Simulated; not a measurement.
# (NaBr)2(CaSe)1 [001] superlattice, started as rocksalt type: from the cell to its phonons, part 2 of 3

Task: relax (NaBr)2(CaSe)1 [001] superlattice, started as rocksalt type, then find its harmonic phonons.

DFT PBEsol, scalar-relativistic, plane waves, PAW.

So far: Starting point; Relaxation. The relaxed cell has a = 4.150, c = 17.830 Å (conventional setting).

The structure was built from a prototype and need not be the compound's stable phase.

**3. Tight relaxation**

Phonons need a cell at rest on their own settings, so the relaxation is repeated with tight tolerances on forces and stress on the k mesh and occupations of the first response run.

File input.yaml:

```yaml
crystal:
  lattice:
    - [2.9342875204, 2.9342875204, 0.0]
    - [-2.9342875204, 2.9342875204, 0.0]
    - [2.9342875204, 0.0, 8.9147535802]
  atoms:
    - { symbol: Br, position: [0.4985300485, 0.5014699515, 0.0029399031] }
    - { symbol: Br, position: [0.8348032849, 0.1651967151, 0.3303934303] }
    - { symbol: Ca, position: [0.6666666667, 0.3333333333, 0.6666666667] }
    - { symbol: Na, position: [0.0040642136, -0.0040642136, -0.0081284273] }
    - { symbol: Na, position: [0.3292691197, 0.6707308803, 0.3414617606] }
    - { symbol: Se, position: [0.1666666667, 0.8333333333, 0.6666666667] }
kpoints:
  mp_grid: { grid: [8, 8, 8] }
hamiltonian:
  xc: pbesol
scf:
  occupations: { method: fixed }
output:
  forces: true
  stress: true
  eigenvalues: true
  write_density: true
  write_potential: true
  elf: true
  volumetric_format: npy
relax:
  adjacent_minimum: "off"
  f_tol: 0.001
  max_steps: 60
  cell: { stress_tol: 0.01 }
```

Launch:

```
$ dft run input.yaml --threads 8 --pin off --max-ram 14336MiB --backend cpu --events-out ev --progress --plain --runs-dir out
```

Numbers of over 12 decimals in the logs are rounded to 6 here.

What it wrote:

```text
[...]
Crystal: 6 atoms, lattice volume = 153.513 Å³
Basis set: ecut = 420 eV, 3001 PW (Γ), exchange–correlation on 60×60×128 points (8 copies of the dense FFT grid, shifted against one another)
Bands: 35, of which v1, the nominal top of the filled ones, is band 29 counted from 1 (28 counted from 0)
Symmetry: 16 space group operations
[...]
k-points: 59 of 512
[...]
- [2.934014, 2.934014, 0.0]
    - [-2.934014, 2.934014, 0.0]
    - [2.934014, 0, 8.915803]
  atoms:
    - { symbol: Br, position: [0.498527, 0.501473, 0.00294682] }
    - { symbol: Br, position: [0.834807, 0.165193, 0.330387] }
    - { symbol: Ca, position: [0.666667, 0.333333, 0.666667] }
    - { symbol: Na, position: [0.00405194, -0.00405194, -0.00810388] }
    - { symbol: Na, position: [0.329281, 0.670719, 0.341437] }
    - { symbol: Se, position: [0.166667, 0.833333, 0.666667] }
[key lines of the parts left out:]
SCF converged after 5 iterations
Free energy (F): -15652.771528 eV
Fermi energy:    4.470010 eV
P = ⅓ Tr σ = -0.0001 GPa (-0.001 kbar)
```

Run time: 5.8 s. Hardware: 8 threads of AMD EPYC 7R13 (Zen 3), shared host; peak memory 0.83 GiB.

Little changed from the start: no atom moved by 0.005 Å and no cell edge by 0.1 %.

This step gave:

```yaml
pressure: -1.49e-4 GPa
volume_per_atom: 25.58 Å³
```

Electrostatic potential energy in the ac plane of the conventional cell at fractional y = 0.000, with atoms of Br and Ca and Na and Se within 0.2 Å of it. With pseudopotentials it is smooth inside the atoms' cores, unlike the true potential.

Ten even steps from '0' (-63 eV) to '9' (9 eV), each cell a mean:
```
23689999998752
88999999999998
78999999999988
01489999999720
02589999999731
89999999999999
99999999999999
24799999999863
24799999999863
99999999999999
88999999999988
87789999999778
77789999999877
89999999999999
89999999999998
13799999999851
46899999999975
99999999999999
78999999999987
00489999999620
12589999999741
89999999999999
78899999999987
12589999998741
```
Columns run along a (4.1 Å; values clipped at the 3rd and 97th percentile), rows up along c (17.8 Å), edges of the conventional cell, whose origin can differ from the input's. Atoms in or near the plane, at fractional coordinates: Br at (0.00, 0.17), Br at (0.00, 0.83), Ca at (0.00, 0.00), Na at (0.00, 0.66), Na at (0.00, 0.34), Se at (0.00, 0.50).

ELF in the ac plane of the conventional cell at fractional y = 0.000, with atoms of Br and Ca and Na and Se within 0.2 Å of it. It is the smooth field of the valence electrons, not physical close to the nuclei.

Ten even steps from '0' (0.01) to '9' (0.86), each cell a mean:
```
99730000001589
32100000000012
98864100025789
25998410269973
46998410269985
88763100024688
11000000000001
56400000000255
55300000000255
22110000001122
98876310147889
46898521378975
57898511368986
88764200135788
21100000000012
46510000000265
55300000000145
22110000000112
99875200036899
14998510279972
47997400268985
77652000013577
43100000000024
99840001001699
```
Columns run along a (4.1 Å), rows up along c (17.8 Å), edges of the conventional cell, whose origin can differ from the input's. Atoms in or near the plane, at fractional coordinates: Br at (0.00, 0.17), Br at (0.00, 0.83), Ca at (0.00, 0.00), Na at (0.00, 0.66), Na at (0.00, 0.34), Se at (0.00, 0.50).

Valence density in the ac plane of the conventional cell at fractional y = 0.000, with atoms of Br and Ca and Na and Se within 0.2 Å of it. It is the smooth field of the valence electrons, not physical close to the nuclei.

Ten steps, logarithmic in the rise over the least value, from '0' (0 e/Å³) to '9' (21 e/Å³), each cell a mean:
```
65410000000246
11000000000011
22110000000122
23321000012333
33321000001333
22100000000112
00000000000000
86300000000157
86300000000157
10000000000001
32110000001122
98421000012369
87421000011358
21100000000112
21000000000001
97300000000158
75200000000146
00000000000000
22210000000122
23321000012333
33321000001333
21100000000112
22100000000012
76420000001356
```
Columns run along a (4.1 Å), rows up along c (17.8 Å), edges of the conventional cell, whose origin can differ from the input's. Atoms in or near the plane, at fractional coordinates: Br at (0.00, 0.17), Br at (0.00, 0.83), Ca at (0.00, 0.00), Na at (0.00, 0.66), Na at (0.00, 0.34), Se at (0.00, 0.50).

The largest force component left is 0.23 meV/Å and the pressure is 0.000 GPa, within the tolerances set. The cell now holds 25.58 Å³/atom.

**4. Linear response at the zone centre**

The zone centre is the only wavevector solved here; it holds the modes that light can see, as far as symmetry allows. The response to a homogeneous field gives the Born charges and the dielectric tensor, and its change with displacement the Raman tensors.

File input.yaml:

```yaml
crystal:
  lattice:
    - [2.9340143381, 2.9340143381, 0.0]
    - [-2.9340143381, 2.9340143381, 0.0]
    - [2.9340143381, 0.0, 8.915803368]
  atoms:
    - { symbol: Br, position: [0.498526588, 0.501473412, 0.0029468241] }
    - { symbol: Br, position: [0.8348067454, 0.1651932546, 0.3303865093] }
    - { symbol: Ca, position: [0.6666666667, 0.3333333333, 0.6666666667] }
    - { symbol: Na, position: [0.004051942, -0.004051942, -0.008103884] }
    - { symbol: Na, position: [0.3292813913, 0.6707186087, 0.3414372173] }
    - { symbol: Se, position: [0.1666666667, 0.8333333333, 0.6666666667] }
kpoints:
  mp_grid: { grid: [8, 8, 8] }
hamiltonian:
  xc: pbesol
scf:
  occupations: { method: fixed }
output:
  eigenvalues: true
phonons:
  method: dfpt
  dielectric: true
  rigid_motions: translations
  raman: true
```

What it wrote:

```text
Warning: crystal.symmetry: narrowed to the stabiliser of the run's FFT grids — unitary ops 16 → 4. A phonons.method: dfpt run fills in the rows of the dynamical matrix that it does not solve by its symmetry operations, which is exact only for operations that map its FFT grids onto themselves: filled in by any other, the frequencies could depend on the order in which like atoms are typed, or, by more than the grids' own error, on where the crystal sits among the grids' points. Excluded: 12 operations. The run can therefore solve more perturbations, solve them on more k-points, or both, and cost more. [rest of the remark cut]
[...]
Crystal: 6 atoms, lattice volume = 153.502 Å³
Basis set: ecut = 420 eV, 3001 PW (Γ), exchange–correlation on 60×60×144 points (8 copies of the dense FFT grid, shifted against one another)
Bands: 35, of which v1, the nominal top of the filled ones, is band 29 counted from 1 (28 counted from 0)
Symmetry: 16 space group operations
k-points: 260 of 512 (irreducible under 1 space group operation, time reversal used)
[...]
SCF iter   1: F=—  HF=-15652.776721 eV  |F-HF|=—  |Δ(HF+E_count)|=         —  Δρ=2.67e-3  dr2=1.53e-2  ethr=1.77e-3  ⟨swp⟩=5.9  Hψ=37740  notcnv=0  defer=959
[...]
SCF iter   9: F=-15652.771528 eV  HF=-15652.771528 eV  |F-HF|=0.00e0  |Δ(HF+E_count)|=  2.76e-10  Δρ=8.44e-8  dr2=1.66e-11  ethr=1.00e-12  ⟨swp⟩=17.4  Hψ=66689  notcnv=0
SCF 1 converged in 9 iterations: F = -15652.771528 eV  dr2 = 1.66e-11
[...]
NSCF: frozen V_eff on 3 k-points
DFPT response loops at Γ: preconditioner auto → Resta (q_TF=auto, 2.320 Å⁻¹)  ε∞=4.7 (no band partly filled); β = 1.00, the filter's whole step (`scf.mixing.beta` (0.50) is not read by the response loops at its default; to damp them type it under 1.00, their step now; it binds the ground state too); Broyden in place of MSR1
── the response to a field inside a basis, on 10×10×8 k-points: an SCF that follows is theirs, and a resumed run solves both again ──
Bands: 30, of which v1, the nominal top of the filled ones, is band 29 counted from 1 (28 counted from 0)
k-points: 220 of 800 (irreducible under 4 space group operations)
[...]
Eigensolver: Dense (220 Hₖ)
SCF iter   1: F=—  HF=-15652.735559 eV  |F-HF|=—  |Δ(HF+E_count)|=         —  Δρ=1.44e-4  dr2=7.77e-6  ethr=1.00e-1
[...]
SCF iter   6: F=-15652.735580 eV  HF=-15652.735580 eV  |F-HF|=7.28e-12  |Δ(HF+E_count)|=  8.84e-10  Δρ=1.56e-7  dr2=2.48e-11  ethr=1.31e-12
SCF 1 converged in 6 iterations: F = -15652.735580 eV  dr2 = 2.48e-11
[...]
SCF converged after 9 iterations
Free energy (F): -15652.771528 eV
[...]
Internal energy: -15652.771528 eV  (E = F + TS)
E sigma→0 (E₀):  -15652.771528 eV
Fermi energy:    4.470010 eV
[...]
--- Band table (eV; the first three rows and the last of 260) ---
  k-point 0: bands = [... 25 lower, 2.5366, 3.8215, 4.4700, 4.4700, 7.2072, 7.2612, 9.2510, 9.3127, ... 2 higher]
  k-point 1: bands = [... 25 lower, 2.5373, 3.7551, 4.4676, 4.4676, 7.2595, 7.3280, 9.2511, 9.2630, ... 2 higher]
  k-point 2: bands = [... 25 lower, 2.5387, 3.5996, 4.4618, 4.4618, 7.2552, 7.6480, 9.0949, 9.2512, ... 2 higher]
  k-point 259: bands = [... 25 lower, 1.9409, 3.1021, 3.1985, 3.8361, 7.8146, 8.1448, 9.1221, 9.8789, ... 2 higher]
--- Phonons (Γ-DFPT): 12 representative perturbations + reference, on 260 of 512 k-points (Σ response iterations 38) ---
  ASR residual: 6.126e-5 → 0.000e0 eV/Å²; symmetrization residual: 9.616e-6 eV/Å²
  The last average, over the group as it would stand without the narrowing to the FFT grids, took up to 4.505e-6 eV/Å² of the zone centre's force constants
  ASR residual per site (eV/Å²): 1.12e-5 1.12e-5 6.13e-5 3.08e-5 3.08e-5 4.03e-5
  Γ frequencies (cm⁻¹): 0.00 0.00 0.00 50.97 50.97 59.72 59.72 107.29 108.76 151.26 151.26 153.80 153.80 157.34 162.25 165.53 177.33 177.33
  ε∞ (high-frequency dielectric tensor):
        4.002265     0.000000     0.000000
        0.000000     4.002265     0.000000
        0.000000     0.000000     3.580114
  ε⁰ (static dielectric tensor: ions relaxed, cell fixed):
        8.467059    -0.000000     0.000000
       -0.000000     8.467059     0.000000
        0.000000     0.000000     8.109036
  ε⁰ − ε∞ (ionic part):
        4.464793    -0.000000     0.000000
       -0.000000     4.464793     0.000000
        0.000000     0.000000     4.528923
  softest optical mode at Γ: 50.97 cm⁻¹; the repairs (sum rule, projections) moved no ω² at Γ by more than (1.85 cm⁻¹)²
  Born effective charges Z* (e; rows j = field, columns β = displacement):
    site 0:
        -1.09024    0.00000   -0.00000
        -0.00000   -1.09024   -0.00000
         0.00000   -0.00000   -1.46176
    site 1:
        -1.09024   -0.00000    0.00000
        -0.00000   -1.09024    0.00000
        -0.00000   -0.00000   -1.46176
    site 2:
         2.54651   -0.00000    0.00000
         0.00000    2.54651    0.00000
        -0.00000   -0.00000    1.87780
    site 3:
         1.08807   -0.00000   -0.00000
        -0.00000    1.08807   -0.00000
        -0.00000   -0.00000    1.18879
    site 4:
         1.08807   -0.00000    0.00000
        -0.00000    1.08807    0.00000
        -0.00000    0.00000    1.18879
    site 5:
        -2.54217    0.00000    0.00000
         0.00000   -2.54217    0.00000
        -0.00000   -0.00000   -1.33185
  Z* charge neutrality: 1.231e-2 e pre-enforcement
  solved inside a basis spanned on kpoints, on 10×10×8 k-points: ε∞ is read to err by 1.5e-2, Z* by 2.0e-2 e (field_mesh: kpoints solves on kpoints); Z* is corrected for what the basis lacks
  Raman tensors (in the event stream and the table raman_tensors.tsv): an entry may err by 5.6e-1 Å², one of the second-order susceptibility by 2.6e-19 pm/V (basis, points and sum rule); their sum over the sites missed zero by 4.441e-16 Å² ahead of its enforcement
  optical modes at Γ without the LO–TO term, one row a degenerate level:
      ω (cm⁻¹)  modes    IR ((D/Å)²/amu)  static Raman (Å⁴/amu)  depolarisation
         50.97      2             0.0000                 0.0847           0.750
         59.72      2             0.0000                 0.0000               —
        107.29      1             1.2711                 0.0000               —
        108.76      1             0.0000                 0.6569           0.125
        151.26      2             7.5924                 0.0000               —
        153.80      2             0.0000                 0.2359           0.750
        157.34      1             5.2270                 0.0000               —
        162.25      1             0.0000                 7.7364           0.000
        165.53      1             0.1202                 0.0000               —
        177.33      2             9.7745                 0.0000               —
  optical modes at Γ + LO–TO along q̂ = [1.0000, 0.0000, 0.0000]:
      ω (cm⁻¹)  modes    IR ((D/Å)²/amu)  static Raman (Å⁴/amu)  depolarisation
         50.97      2             0.0000                 0.0847           0.750
         59.72      1             0.0000                 0.0000               —
         59.72      1             0.0000                 0.0000               —
        107.29      1             1.2711                 0.0000               —
        108.76      1             0.0000                 0.6569           0.125
        151.26      1             3.7962                 0.0000               —
        153.80      2             0.0000                 0.2359           0.750
        157.34      1             5.2270                 0.0000               —
        161.42      1             0.1524                 0.0000               —
        162.25      1             0.0000                 7.7364           0.000
        165.53      1             0.1202                 0.0000               —
        177.33      1             4.8872                 0.0000               —
        241.69      1             8.5311                 0.0000               —
  optical modes at Γ + LO–TO along q̂ = [0.0000, 1.0000, 0.0000]:
      ω (cm⁻¹)  modes    IR ((D/Å)²/amu)  static Raman (Å⁴/amu)  depolarisation
         50.97      2             0.0000                 0.0847           0.750
         59.72      1             0.0000                 0.0000               —
         59.72      1             0.0000                 0.0000               —
        107.29      1             1.2711                 0.0000               —
        108.76      1             0.0000                 0.6569           0.125
        151.26      1             3.7962                 0.0000               —
        153.80      2             0.0000                 0.2359           0.750
        157.34      1             5.2270                 0.0000               —
        161.42      1             0.1524                 0.0000               —
        162.25      1             0.0000                 7.7364           0.000
        165.53      1             0.1202                 0.0000               —
        177.33      1             4.8872                 0.0000               —
        241.69      1             8.5311                 0.0000               —
  optical modes at Γ + LO–TO along q̂ = [0.0000, 0.0000, 1.0000]:
      ω (cm⁻¹)  modes    IR ((D/Å)²/amu)  static Raman (Å⁴/amu)  depolarisation
         50.97      2             0.0000                 0.0847           0.750
         59.72      2             0.0000                 0.0000               —
        108.76      1             0.0000                 0.6569           0.125
        115.21      1             0.1477                 0.0000               —
        151.26      2             7.5924                 0.0000               —
        153.80      2             0.0000                 0.2359           0.750
        162.25      1             0.0000                 7.7364           0.000
        165.34      1             0.0023                 0.0000               —
        177.33      2             9.7745                 0.0000               —
        220.78      1             6.4683                 0.0000               —
```

The job ended after 13 min (8 threads; peak memory 5.8 GiB; 1.6 h of CPU time).

This step gave:

| Item | Value |
| --- | --- |
| sum-rule residual before enforcement | 6.13e-5 eV/Å² |
| miss of the charge sum rule | 0.01231 e |
| estimated error of the dielectric tensor | 0.01511 |
| estimated error of the Born charges | 0.02011 e |
| point group | 4/mmm |
| highest optical mode at the zone centre (no LO-TO term) | 177.3 cm⁻¹ |
| lowest optical zone-centre mode | 50.97 cm⁻¹ |
| mean high-frequency dielectric constant | 3.862 |
| largest Born charge (third of the trace) | 2.324 e |
| mean static dielectric constant | 8.348 |
| top of the zone-centre spectrum with the field | 241.7 cm⁻¹ |

(Continued in part 3 of 3.)

[Logs are printed without paths, hosts, clocks, repeated set-up lines and the standing remarks that a program may print on its own settings, such as how far it seeks lower states.]

[Hosts, paths, dates, database ids (printed as entryN), source tags and the programs' standing remarks are cut or masked in the printed files.]
